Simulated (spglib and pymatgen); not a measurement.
Space group Fm-3m (No. 225); a = 10.030 Å, b = 10.030 Å, c = 10.030 Å, α = 90.00°, β = 90.00°, γ = 90.00°

| atom | site | symmetry | x | y | z |
|---|---|---|---|---|---|
| Rb | 8c | -43m | 0.2500 | 0.2500 | 0.2500 |
| Li | 4b | m-3m | 0.5000 | 0.5000 | 0.5000 |
| V | 4a | m-3m | 0.0000 | 0.0000 | 0.0000 |
| Cl | 24e | 4m.m | 0.0000 | 0.0000 | 0.2398 |

**Question.** Which lines does a powder of this crystal give with Cu Kα radiation (λ = 1.54184 Å)?

**Answer.** Simulated powder pattern, Cu Kα, λ = 1.54184 Å (kinematic, ideal powder, no thermal factors, no anomalous dispersion; the 30 strongest lines at most, above 1 %, up to 2θ = 90°):

```
2θ (°)  I/Imax (%)          hkl
------  ----------  -----------
15.30           19        (111)
17.69          3.6        (200)
25.11           56        (220)
29.54          5.1        (311)
30.88          100        (222)
35.81           87        (400)
40.21          3.3        (420)
44.24           25        (422)
47.08          4.4  (511)+(333)
51.55           55        (440)
54.09          3.3        (531)
54.93          2.0  (442)+(600)
58.17           12        (620)
61.31           35        (622)
64.35           18        (444)
66.58          2.2  (551)+(711)
70.23           13        (642)
72.37          1.1  (553)+(731)
75.89          8.1        (800)
78.67          1.4  (820)+(644)
81.42          6.0  (822)+(660)
84.15           14        (662)
86.86           23        (840)
88.89          1.0  (911)+(753)
89.57          1.3        (842)
```

The structure is the DFT-relaxed one (GGA, GGA+U or r2SCAN) of Materials Project entry mp-1206403. By spglib and pymatgen, symprec 0.01 Å.
